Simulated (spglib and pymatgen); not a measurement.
```cif
data_B8Cr8
_chemical_formula_sum 'Cr8 B8'
_space_group_name_H-M_alt 'I41/amd :1'
_space_group_IT_number 141
_space_group_name_Hall 'I 4bw 2bw -1bw'
_cell_length_a 2.90048
_cell_length_b 2.90048
_cell_length_c 15.60304
_cell_angle_alpha 90.000
_cell_angle_beta 90.000
_cell_angle_gamma 90.000
loop_
_atom_site_label
_atom_site_type_symbol
_atom_site_symmetry_multiplicity
_atom_site_Wyckoff_symbol
_atom_site_fract_x
_atom_site_fract_y
_atom_site_fract_z
_atom_site_occupancy
Cr1 Cr 8 e 0.00000 0.00000 0.19757 1
B1 B 8 e 0.00000 0.00000 0.34227 1
```

**Question.** How many optical modes are there at Γ, of which symmetry, and which show in IR and Raman spectra?

**Answer.** Point group 4/mmm, 8 atoms in the primitive cell, 24 modes. Γ = 2A1g + 2B1g + 4Eg + 2A2u + 2B2u + 4Eu. Acoustic: A2u + Eu. IR active: A2u + 3Eu. Raman active: 2A1g + 2B1g + 4Eg. Silent: 2B2u. (Labels as in phonopy's character tables, standard setting.)

Coordinates from mp-1080664 of the Materials Project (computed, not measured). Analysis: spglib and pymatgen, 0.01 Å.
